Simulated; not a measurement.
## Stack of Hf2CCl2 MXene under Hf2NS2 MXene, unshifted in a perpendicular field

Aim: how the stack of Hf2CCl2 MXene under Hf2NS2 MXene, unshifted screens a field along its normal, and what the field does to its bands. A positive field points along +c.

Method: plane-wave DFT, PBE-D4, built-in PAW.

### 1. Starting point

The cell holds 10 atoms: 2 Cl, 4 Hf, 1 C, 2 S and 1 N. Cell: a = 3.253 Å, b = 3.253 Å, c = 61.831 Å, α = 90.0°, β = 90.0°, γ = 120.0°. Regions: layer 1: Hf2CCl2 MXene, 5 atoms (2 Cl, 2 Hf and 1 C); layer 2: Hf2NS2 MXene, 5 atoms (2 S, 2 Hf and 1 N). Vacuum lies along c.

### 2. Relaxing the slab

The starting cell is a guess, so the in-plane lattice and the atoms are relaxed first, with the slab cut off from its images along the normal.

Contents of input.yaml:

```yaml
crystal:
  lattice:
    - [3.25325, 0.0, 0.0]
    - [-1.626625, 2.8173971449, 0.0]
    - [0.0, 0.0, 61.8312879624]
  atoms:
    - { symbol: Cl, position: [0.3333333333, 0.6666666667, 0.375214568] }
    - { symbol: Hf, position: [0.6666666667, 0.3333333333, 0.403819301] }
    - { symbol: C, position: [0.0, 0.0, 0.4248078945] }
    - { symbol: Hf, position: [0.3333333333, 0.6666666667, 0.4457964881] }
    - { symbol: Cl, position: [0.6666666667, 0.3333333333, 0.4744012211] }
    - { symbol: S, position: [0.3333333333, 0.6666666667, 0.5237289984] }
    - { symbol: Hf, position: [0.6666666667, 0.3333333333, 0.5537248954], spin: 1.0 }
    - { symbol: "N", position: [0.0, 0.0, 0.5742572152] }
    - { symbol: Hf, position: [0.3333333333, 0.6666666667, 0.594789535], spin: 1.0 }
    - { symbol: S, position: [0.6666666667, 0.3333333333, 0.624785432] }
  periodic: [true, true, false]
magnetization:
  spin_polarized: true
kpoints:
  mp_grid: { grid: [12, 12, 1] }
hamiltonian:
  xc: pbe
  dispersion: d4
scf:
  occupations: { method: fermi_dirac, width: 0.05 }
  convergence: { dr2_threshold: 1.0e-09 }
relax:
  f_tol: 0.004
  max_steps: 90
  cell: {}
output:
  write_potential: true
  write_density: true
  volumetric_format: npy
```

On the command line:

```console
$ dft run input.yaml --threads 4 --pin off --max-ram 6144MiB --backend cpu --events-out ev --progress --plain --runs-dir out
```

Numbers of over 12 decimals in the logs are rounded to 6 here.

The program printed:

```text
Warning: relax.cell: scf.convergence.dr2_threshold = 1e-9 eV is looser than the 1.54619152734e-10 eV advised for a relaxation that steers and ends on the stress (1e-10 eV for each atom of the cell: 10, times the square of relax.cell.stress_2d_tol = 0.05 N/m over 25.4 Å (the atoms' height at the walk's start and 5 Å past either face), 1.966e-2 GPa, over a crystal's default 0.05). What an SCF threshold leaves in a stress goes as its square root, and in the free energy as the threshold itself, and one threshold admits the most on a small cell: [figures from the program's tests cut] Set scf.convergence.dr2_threshold to 1.54619152734e-10 eV or tighter. [rest of the remark cut]
Engine: dft, aarch64-unknown-linux-gnu
Pseudopotentials: kind: paw
Pseudopotential: Cl, paw, valence charge 7, recommended cutoff 420 eV (normal), Cl.paw
Pseudopotential: Hf, paw, valence charge 26, recommended cutoff 420 eV (normal), Hf.paw
Pseudopotential: C, paw, valence charge 4, recommended cutoff 420 eV (normal), C.paw
Pseudopotential: S, paw, valence charge 6, recommended cutoff 420 eV (normal), S.paw
Pseudopotential: N, paw, valence charge 5, recommended cutoff 420 eV (normal), N.paw
Functional definition: PBE
  parameter kappa = 0.804
  parameter beta = 0.066725
  exchange = pbe_x(kappa = kappa, mu = beta*pi^2/3)
  correlation = pbe_c(beta = beta)
Crystal: 10 atoms, lattice volume = 566.727 Å³
Basis set: ecut = 420 eV, 11295 PW (Γ), exchange–correlation on 48×48×864 points (8 copies of the dense FFT grid, shifted against one another)
Bands: 85, of which v1, the nominal top of the filled ones, is band 70 counted from 1 (69 counted from 0)
Symmetry: 6 space group operations
Space group: P3m1 (ITA 156), of the structure as read, at distance tolerance 8.3e-5 Å
Magnetic group: BNS 156.49 (UNI 1279), of the structure as read, at distance tolerance 8.3e-5 Å
k-points: 19 of 144 (time reversal used)
Non-local potential: Cl, projectors of the file, l = 0: 2, l = 1: 2, l = 2: 2
Non-local potential: Hf, projectors of the file, l = 0: 3, l = 1: 2, l = 2: 2, l = 3: 3
Non-local potential: C, projectors of the file, l = 0: 2, l = 1: 2, l = 2: 1
Non-local potential: S, projectors of the file, l = 0: 2, l = 1: 2, l = 2: 2
Non-local potential: N, projectors of the file, l = 0: 2, l = 1: 2, l = 2: 1
PAW form: soft (Blöchl's): semilocal exchange-correlation on the pseudo side does not see the compensation charge
PAW one-centre angular grid: Cl, 110 points (default); XC on 64 Gauss nodes
PAW one-centre angular grid: Hf, 590 points (default); XC on 64 Gauss nodes
PAW one-centre angular grid: C, 110 points (default); XC on 64 Gauss nodes
PAW one-centre angular grid: S, 110 points (default); XC on 64 Gauss nodes
PAW one-centre angular grid: N, 110 points (default); XC on 64 Gauss nodes
Starting moments: Σ|m| = 2 μB on 2 of 10 sites
Initial wavefunctions: pseudopotential atomic-orbital guess
Functional: x = pbe(κ = 0.804, μ = 0.219515), c = pbe(β = 0.066725)
SCF iter   1: F=—  HF=-67505.935620 eV  |F-HF|=—  |Δ(HF+E_count)|=         —  Δρ=2.60e-2 (↑2.60e-2 ↓2.55e-2)  dr2=3.58e1  dr2_m=1.59e-1  M=0.341 μB ∫|m|=0.684 μB  β_m=0.30  ethr=3.10e-3  ⟨swp⟩=11.4  Hψ=19552  notcnv=0  defer=64
Mixer restart at iter 1: flushing history
preconditioner: auto → LDOS  [metal: Δε(μ)=0.110 eV  Ē_g=16.493 eV  σ=0.050 eV  W_gap=0.48  n_scr=42 (ndim 8)  ℏωp=17.9 eV  f_vac=0.698  D(μ)=1.40/eV (n_scr^D=12)]
spin=Collinear: LDOS preconditioning applied to the charge; magnetization (m = ρ↑ − ρ↓) channel mixes plain (no charge-response kernel on spin).
SCF iter   2: F=—  HF=-67499.959860 eV  |F-HF|=—  |Δ(HF+E_count)|=    5.98e0  Δρ=1.09e-2 (↑1.09e-2 ↓9.62e-3)  dr2=3.45e0  dr2_m=8.08e-2  M=0.351 μB ∫|m|=0.591 μB  β_m=0.37  ethr=3.10e-3  ⟨swp⟩=4.2  Hψ=7805  notcnv=0  defer=281
SCF iter   3: F=—  HF=-67499.363645 eV  |F-HF|=—  |Δ(HF+E_count)|=   5.96e-1  Δρ=5.58e-3 (↑5.58e-3 ↓4.49e-3)  dr2=2.01e0  dr2_m=3.03e-2  M=0.270 μB ∫|m|=0.449 μB  β_m=0.60  ethr=2.48e-3  ⟨swp⟩=3.4  Hψ=6415  notcnv=0  defer=284
SCF iter   4: F=—  HF=-67499.443426 eV  |F-HF|=—  |Δ(HF+E_count)|=   7.98e-2  Δρ=2.26e-3 (↑2.26e-3 ↓2.08e-3)  dr2=1.13e-1  dr2_m=5.25e-3  M=0.125 μB ∫|m|=0.264 μB  β_m=0.57  ethr=1.44e-3  ⟨swp⟩=2.2  Hψ=4323  notcnv=0  defer=285
SCF iter   5: F=—  HF=-67499.470592 eV  |F-HF|=—  |Δ(HF+E_count)|=         —  Δρ=1.04e-3 (↑1.04e-3 ↓9.79e-4)  dr2=1.70e-1  dr2_m=2.45e-3  M=0.040 μB ∫|m|=0.114 μB  β_m=0.57  ethr=8.11e-5  ⟨swp⟩=3.2  Hψ=7685  notcnv=0  defer=285
SCF iter   6: F=—  HF=-67499.471275 eV  |F-HF|=—  |Δ(HF+E_count)|=   6.84e-4  Δρ=6.00e-4 (↑6.00e-4 ↓5.44e-4)  dr2=3.09e-2  dr2_m=1.01e-3  M=0.028 μB ∫|m|=0.085 μB  β_m=0.71  ethr=8.11e-5  ⟨swp⟩=1.6  Hψ=4130  notcnv=0  defer=285
SCF iter   7: F=—  HF=-67499.472481 eV  |F-HF|=—  |Δ(HF+E_count)|=   1.21e-3  Δρ=1.38e-4 (↑1.38e-4 ↓1.36e-4)  dr2=7.49e-5  dr2_m=8.55e-5  M=0.009 μB ∫|m|=0.040 μB  β_m=0.80  ethr=2.22e-5  ⟨swp⟩=2.3  Hψ=4404  notcnv=0  defer=281
SCF iter   8: F=—  HF=-67499.472983 eV  |F-HF|=—  |Δ(HF+E_count)|=   5.02e-4  Δρ=1.11e-4 (↑7.56e-5 ↓1.11e-4)  dr2=1.31e-4  dr2_m=3.19e-5  M=0.004 μB ∫|m|=0.015 μB  β_m=0.80  ethr=5.39e-8  ⟨swp⟩=4.3  Hψ=9793  notcnv=0  defer=281
SCF iter   9: F=—  HF=-67499.473039 eV  |F-HF|=—  |Δ(HF+E_count)|=   5.59e-5  Δρ=4.17e-5 (↑4.16e-5 ↓4.17e-5)  dr2=3.12e-5  dr2_m=2.95e-6  M=0.001 μB ∫|m|=0.004 μB  β_m=0.69  ethr=5.39e-8  ⟨swp⟩=3.1  Hψ=7100  notcnv=0  defer=281
SCF iter  10: F=—  HF=-67499.473021 eV  |F-HF|=—  |Δ(HF+E_count)|=   1.70e-5  Δρ=1.34e-5 (↑1.34e-5 ↓1.21e-5)  dr2=1.15e-5  dr2_m=2.25e-7  M=0.000 μB ∫|m|=0.001 μB  β_m=0.65  ethr=2.25e-8  ⟨swp⟩=3.3  Hψ=7415  notcnv=0  defer=281
SCF iter  11: F=—  HF=-67499.473022 eV  |F-HF|=—  |Δ(HF+E_count)|=   6.50e-7  Δρ=5.19e-6 (↑5.13e-6 ↓5.19e-6)  dr2=5.16e-7  dr2_m=6.33e-8  M=0.000 μB ∫|m|=0.001 μB  β_m=0.71  ethr=8.25e-9  ⟨swp⟩=2.9  Hψ=6032  notcnv=0  defer=281
SCF iter  12: F=—  HF=-67499.473023 eV  |F-HF|=—  |Δ(HF+E_count)|=   6.90e-7  Δρ=2.39e-6 (↑2.39e-6 ↓2.39e-6)  dr2=1.78e-7  dr2_m=5.75e-9  M=0.000 μB ∫|m|=0.000 μB  β_m=0.61  ethr=3.71e-10  ⟨swp⟩=3.5  Hψ=8183  notcnv=0  defer=281
SCF iter  13: F=—  HF=-67499.473023 eV  |F-HF|=—  |Δ(HF+E_count)|=   1.25e-7  Δρ=9.27e-7 (↑8.05e-7 ↓9.27e-7)  dr2=9.16e-9  dr2_m=1.68e-9  M=0.000 μB ∫|m|=0.000 μB  β_m=0.66  ethr=1.28e-10  ⟨swp⟩=2.9  Hψ=6964  notcnv=0  defer=281
SCF iter  14: F=—  HF=-67499.473023 eV  |F-HF|=—  |Δ(HF+E_count)|=   3.13e-8  Δρ=3.06e-7 (↑2.88e-7 ↓3.06e-7)  dr2=3.31e-9  dr2_m=1.54e-10  M=-0.000 μB ∫|m|=0.000 μB  β_m=0.67  ethr=6.59e-12  ⟨swp⟩=3.7  Hψ=8712  notcnv=0  defer=281
[...]
SCF iter   3: F=—  HF=-67500.762724 eV  |F-HF|=—  |Δ(HF+E_count)|=   2.40e-6  Δρ=6.29e-7 (↑6.29e-7 ↓6.09e-7)  dr2=8.46e-9  dr2_m=1.48e-11  M=-0.000 μB ∫|m|=0.000 μB  β_m=0.65  ethr=2.72e-11  ⟨swp⟩=3.6  Hψ=6394  notcnv=0
SCF iter   4: F=—  HF=-67500.762729 eV  |F-HF|=—  |Δ(HF+E_count)|=   4.75e-6  Δρ=2.52e-7 (↑2.52e-7 ↓2.46e-7)  dr2=1.20e-9  dr2_m=5.62e-12  M=-0.000 μB ∫|m|=0.000 μB  β_m=0.66  ethr=6.09e-12  ⟨swp⟩=3.3  Hψ=5938  notcnv=0
iter 5 met the thresholds in force, and the SCF goes on: an eigenvalue changes by 1.08 meV, over its tolerance of 0.06 meV (output.eigenvalues, Limitations)
SCF iter   5: F=-67500.762731 eV  HF=-67500.762731 eV  |F-HF|=2.98e-7  |Δ(HF+E_count)|=   1.78e-6  Δρ=9.72e-8 (↑8.55e-8 ↓9.72e-8)  dr2=3.80e-10  dr2_m=1.84e-12  M=-0.000 μB ∫|m|=0.000 μB  β_m=0.73  ethr=1.00e-12  ⟨swp⟩=19.8  Hψ=30269  notcnv=0
iter 6 met the thresholds in force, and the SCF goes on: an eigenvalue changes by 1.89 meV, over its tolerance of 0.06 meV (output.eigenvalues, Limitations)
SCF iter   6: F=-67500.762731 eV  HF=-67500.762731 eV  |F-HF|=4.18e-8  |Δ(HF+E_count)|=   2.55e-7  Δρ=5.59e-8 (↑4.88e-8 ↓5.59e-8)  dr2=1.52e-10  dr2_m=5.55e-13  M=-0.000 μB ∫|m|=0.000 μB  β_m=1.00  ethr=1.00e-12  ⟨swp⟩=9.4  Hψ=20559  notcnv=0
Mixer restart at iter 6: flushing history
SCF iter   7: F=-67500.762731 eV  HF=-67500.762731 eV  |F-HF|=9.32e-8  |Δ(HF+E_count)|=   4.35e-8  Δρ=1.97e-7 (↑1.97e-7 ↓1.92e-7)  dr2=9.33e-8  dr2_m=1.30e-13  M=-0.000 μB ∫|m|=0.000 μB  β_m=1.00  ethr=1.00e-12  ⟨swp⟩=2.1  Hψ=4269  notcnv=0  κ⁻¹=1.0e0(r=1)
SCF iter   8: F=-67500.762731 eV  HF=-67500.762731 eV  |F-HF|=9.12e-9  |Δ(HF+E_count)|=  9.02e-10  Δρ=1.22e-7 (↑1.22e-7 ↓1.17e-7)  dr2=1.01e-8  dr2_m=1.21e-13  M=-0.000 μB ∫|m|=0.000 μB  β_m=1.00  ethr=1.00e-12  ⟨swp⟩=2.0  Hψ=3762  notcnv=0  κ⁻¹=7.9e-3(r=2)
SCF iter   9: F=-67500.762731 eV  HF=-67500.762731 eV  |F-HF|=1.86e-9  |Δ(HF+E_count)|=  2.91e-10  Δρ=5.10e-8 (↑5.10e-8 ↓4.73e-8)  dr2=5.59e-10  dr2_m=8.06e-14  M=-0.000 μB ∫|m|=0.000 μB  β_m=1.00  ethr=1.00e-12  ⟨swp⟩=2.4  Hψ=4020  notcnv=0  κ⁻¹=1.1e-3(r=3)
SCF iter  10: F=-67500.762731 eV  HF=-67500.762731 eV  |F-HF|=1.40e-9  |Δ(HF+E_count)|=  1.89e-10  Δρ=2.33e-8 (↑2.33e-8 ↓2.20e-8)  dr2=1.77e-10  dr2_m=6.88e-14  M=-0.000 μB ∫|m|=0.000 μB  ethr=1.00e-12  ⟨swp⟩=10.0  Hψ=22184  notcnv=0
the starting moments were not kept: the SCF closed with an absolute magnetisation of 8.6e-7 μB, where they sum to 2 μB in size (2 sites). That is at most 0.1 of that sum. Measured as dr2_m measures the in/out step, that magnetisation stands 5.4e-14 eV from none, at or under the dr2_threshold of 1.0e-9 eV: it is no larger than a step whose dr2_m would equal this threshold.
SCF 12 converged in 10 iterations: F = -67500.762731 eV  dr2 = 1.77e-10
relax step  12: F+E_penalty+E_count = -67500.76273102 eV  Δ(F+E_penalty+E_count) = -1.133e-4 eV  max|allowed force component| = 3.552e-3 eV/Å  Δτ_max = 0.0000 Å  P = -0.031 N/m  Ω = 613.953 Å³  fix = [c, alpha, beta]  reactions: c -0.000 N/m  stress off target by 3.15e-2 N/m on what of the cell is left free  SCF on the basis re-selected at this cell (its energy is not comparable with the rows above)  (10 SCF iters)
basis re-selected at this cell: Δ(F+E_penalty+E_count) = -1.133e-4 eV, ΔP = +0.000 N/m vs the last step (what re-selecting the basis moved, of the pressure what is left beyond the Pulay correction that the steps carried, after the strain that the cell walked since its last selection, with what the two solves' SCF thresholds leave and, on support functions, any second-order correction that the steps lacked; it is no m [...]
SCF converged after 10 iterations
an eigenvalue changed by more than its tolerance at an iteration that met the thresholds in force, so the SCF went on 2 times, its first undamped step at iteration 6: the last check found none over its tolerance
Magnetization: -0.0000 μB (69.5000 up, 69.5000 down)
Absolute magnetization: 0.0000 μB (∫|ρ↑−ρ↓|, with the PAW one-centre terms)
Spin contamination: 0.0000 ħ² per cell (⟨S²⟩ above its minimum at these occupations)
Per-site moments (μB) at R_I (Å): [(4.3420114284260573e-10, 1.092986), (-4.723574000359952e-10, 0.939171), (4.748104390195026e-10, 0.939171), (-8.459330963575883e-10, 0.941329), (1.1048189051184769e-10, 1.085887), (7.50195143759519e-9, 1.033364), (-1.0687927787617289e-7, 0.960463), (1.239263063274714e-7, 0.960463), (-1.0036609083090518e-7, 0.962686), (3.596174602684992e-9, 1.031508)]
Free energy (F): -67500.762731 eV
Harris-Foulkes:  -67500.762731 eV  (|F-HF|=1.40e-9)
Internal energy: -67500.741789 eV  (E = F + TS)
E sigma→0 (E₀):  -67500.752260 eV
Entropy (-TS):   -0.020942 eV (-2.094 meV/atom)
Fermi energy:    -4.766127 eV
--- Per-component energies (eV) ---
  E_band       = -2934.544712
  E_kinetic    = 2451.951753
  E_local      = -1793849.692104  (includes V_loc(G=0)·N_el)
  E_nonlocal   = -4789.701139
  E_hartree    = 894605.371421
  E_xc         = -1720.542768
  E_vxc        = -1625.234961  (∫ρ·V_xc dr)
  E_paw        = -30454.012370  (= ΣΔE_a)
  E_vpaw       = 5667.395144  (= ΣTr[D̂ρ^β])
  E_aug_tail   = 0.000279  (compensation charges beyond the density's cutoff)
  E_ewald      = 866258.228928
  E_disp       = -2.345789  (pairwise vdW)
  E_smearing   = -0.020942  (= −TS)
  E_closure    = 0.000000  (closes the sum)
  Σ components = -67500.762731   (vs F -67500.762731, Δ=0.00e0)
--- Forces (eV/Å), atoms counted from 1 ---
  atom   1  Cl     0.00000000     0.00000000    -0.00093069
  atom   2  Hf     0.00000000    -0.00000000    -0.00099395
  atom   3  C      0.00000000     0.00000000     0.00058312
  atom   4  Hf    -0.00000000     0.00000000     0.00153318
  atom   5  Cl     0.00000000    -0.00000000     0.00000764
  atom   6  S      0.00000000     0.00000000     0.00223879
  atom   7  Hf     0.00000000    -0.00000000    -0.00328977
  atom   8  N      0.00000000     0.00000000    -0.00046137
  atom   9  Hf    -0.00000000     0.00000000     0.00355171
  atom  10  S      0.00000000    -0.00000000    -0.00223676
  max |Σ_I F_I| component: 1.91e-6 eV/Å
--- 2D stress c σ (N/m, compression-positive) ---
       -0.031468       0.000000       0.000000
       -0.000000      -0.031468       0.000000
        0.000000       0.000000      -0.000000
  P = ½ c Tr σ = -0.0315 N/m
--- Band table (eV; the first three rows and the last of 38) ---
  k-point 0 ↑: bands = [... 66 lower, -5.5492, -5.5492, -4.6275, -4.6275, -4.1326, -4.1326, -3.9955, -3.8133, ... 11 higher]
  k-point 1 ↑: bands = [... 66 lower, -6.1831, -5.8160, -4.8665, -4.4618, -4.2788, -3.9340, -3.8270, -3.6009, ... 11 higher]
  k-point 2 ↑: bands = [... 66 lower, -6.4285, -6.1923, -5.4332, -4.8108, -4.0126, -3.7715, -3.3049, -3.1889, ... 11 higher]
  k-point 18 ↓: bands = [... 66 lower, -7.8416, -7.6641, -4.0995, -3.7195, -3.6723, -3.2918, -3.2673, -2.6820, ... 11 higher]
  the weakly bound empty levels are not read free of the cell's end (no_gap_told)
--- Relaxed structure (10 steps of the walk, 10 accepted, 2 SCFs on fresh bases) ---
  F+E_penalty+E_count = -67500.76273102 eV   max|allowed force component| = 3.552e-3 eV/Å   (the final SCF, on the basis selected at the relaxed cell)
  cell:  # Å, volume = 613.9532 Å³
    - [3.386088, 4.915975597773502e-18, 0]
    - [-1.693044, 2.932438, 0]
    - [0, 0, 61.8312879624]
  atoms:
    - { symbol: Cl, position: [0.333333, 0.666667, 0.380243] }
    - { symbol: Hf, position: [0.666667, 0.333333, 0.409169] }
    - { symbol: C, position: [6.8262974960320336e-18, 0, 0.428043] }
    - { symbol: Hf, position: [0.333333, 0.666667, 0.447081] }
    - { symbol: Cl, position: [0.666667, 0.333333, 0.475593] }
    - { symbol: S, position: [0.333333, 0.666667, 0.525209] }
    - { symbol: Hf, position: [0.666667, 0.333333, 0.550544] }
    - { symbol: N, position: [-6.8763872515477485e-18, 0, 0.570998] }
    - { symbol: Hf, position: [0.333333, 0.666667, 0.591613] }
    - { symbol: S, position: [0.666667, 0.333333, 0.616831] }
```

Wall time 17 min (4 threads of Arm Neoverse V1, shared host); peak memory 2.3 GiB.

The steps of the relaxation:

```tsv
step	energy less that of the first step (eV)	largest force component (eV/Å)	volume (Å³)
1	0.0000	2.4811	566.73
2	-0.9953	0.8730	580.95
3	-1.1017	1.4201	624.08
4	-1.2686	0.1729	614.85
5	-1.2743	0.0605	613.43
6	-1.2748	0.0196	613.25
7	-1.2748	0.0143	613.31
8	-1.2748	0.0075	613.35
9	-1.2748	0.0004	613.33
10*	-1.2897	0.0035	613.33
11	-1.2896	0.0036	613.95
12*	-1.2897	0.0036	613.95
```

Relaxation steps marked * repeat the geometry before them on a plane-wave basis chosen anew for their cell, so energy and pressure can jump there.

The run keeps the 6 symmetry operations that it works with, so distortions that break them were not tested.

```tsv
cell as run	before	after	change
a (Å)	3.253	3.386	+4.1 %
b (Å)	3.253	3.386	+4.1 %
```

The atoms that moved most (Å, along periodic axes as changes of fractional coordinates times the final cell, across vacuum about the mean position):

```tsv
atom	dx	dy	dz	length
S10	0.000	0.000	-0.492	0.492
Hf2	0.000	0.000	0.331	0.331
Cl1	0.000	0.000	0.311	0.311
N8	0.000	0.000	-0.201	0.201
C3	0.000	0.000	0.200	0.200
Hf7	0.000	0.000	-0.197	0.197
Hf9	0.000	0.000	-0.196	0.196
S6	0.000	0.000	0.092	0.092
```

Numbers from this step:

```yaml
energy_at_zero_smearing: -67500.7523 eV
```

The lattice constant a goes from 3.253 to 3.386 Å.

[end of part 1 of 3]

[Logs are printed without paths, hosts, clocks, repeated set-up lines and the standing remarks that a program may print on its own settings, such as how far it seeks lower states.]

[Hosts, paths, dates, database ids (printed as entryN), source tags and the programs' standing remarks are cut or masked in the printed files.]

[Maps of the electrostatic potential energy from the program leave out the sawtooth potential of an applied field or a dipole correction, so their vacuum need not be flat; planar profiles and work functions include it.]
